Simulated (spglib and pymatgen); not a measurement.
## Ho2Sn3(PbS4)3 in Pmc2₁

Space group Pmc2₁ (No. 26); a = 3.940 Å, b = 20.425 Å, c = 11.652 Å, α = β = γ = 90.00°

```json
[
 {"atom": "Ho", "site": "2a", "symmetry": "m..", "x": "0.0000", "y": "0.1066", "z": "0.8695"},
 {"atom": "Ho", "site": "2a", "symmetry": "m..", "x": "0.0000", "y": "0.5879", "z": "0.0484"},
 {"atom": "Sn", "site": "2b", "symmetry": "m..", "x": "0.5000", "y": "0.0887", "z": "0.1768"},
 {"atom": "Sn", "site": "2b", "symmetry": "m..", "x": "0.5000", "y": "0.2498", "z": "0.6927"},
 {"atom": "Sn", "site": "2b", "symmetry": "m..", "x": "0.5000", "y": "0.4283", "z": "0.2002"},
 {"atom": "Pb", "site": "2a", "symmetry": "m..", "x": "0.0000", "y": "0.2603", "z": "0.2901"},
 {"atom": "Pb", "site": "2a", "symmetry": "m..", "x": "0.0000", "y": "0.0844", "z": "0.4920"},
 {"atom": "Pb", "site": "2a", "symmetry": "m..", "x": "0.0000", "y": "0.6212", "z": "0.4219"},
 {"atom": "S", "site": "2b", "symmetry": "m..", "x": "0.5000", "y": "0.3627", "z": "0.3894"},
 {"atom": "S", "site": "2b", "symmetry": "m..", "x": "0.5000", "y": "0.3246", "z": "0.0945"},
 {"atom": "S", "site": "2b", "symmetry": "m..", "x": "0.5000", "y": "0.6263", "z": "0.2105"},
 {"atom": "S", "site": "2a", "symmetry": "m..", "x": "0.0000", "y": "0.1586", "z": "0.0935"},
 {"atom": "S", "site": "2b", "symmetry": "m..", "x": "0.5000", "y": "0.1246", "z": "0.7048"},
 {"atom": "S", "site": "2a", "symmetry": "m..", "x": "0.0000", "y": "0.0177", "z": "0.2607"},
 {"atom": "S", "site": "2b", "symmetry": "m..", "x": "0.5000", "y": "0.1583", "z": "0.3577"},
 {"atom": "S", "site": "2a", "symmetry": "m..", "x": "0.0000", "y": "0.4961", "z": "0.2528"},
 {"atom": "S", "site": "2b", "symmetry": "m..", "x": "0.5000", "y": "0.0321", "z": "0.9814"},
 {"atom": "S", "site": "2b", "symmetry": "m..", "x": "0.5000", "y": "0.4914", "z": "0.0098"},
 {"atom": "S", "site": "2a", "symmetry": "m..", "x": "0.0000", "y": "0.2432", "z": "0.8444"},
 {"atom": "S", "site": "2a", "symmetry": "m..", "x": "0.0000", "y": "0.7387", "z": "0.0479"}
]
```

Problem. How many optical modes are there at Γ, of which symmetry, and which show in IR and Raman spectra?

Solution. Point group mm2, 40 atoms in the primitive cell, 120 modes. Γ = 40A1 + 20A2 + 20B1 + 40B2. Acoustic: A1 + B1 + B2. IR active: 39A1 + 19B1 + 39B2. Raman active: 39A1 + 20A2 + 19B1 + 39B2. Silent: none. (Labels as in phonopy's character tables, standard setting.)

Structure: Materials Project mp-559287, relaxed with DFT. Worked out with spglib and pymatgen to 0.01 Å.
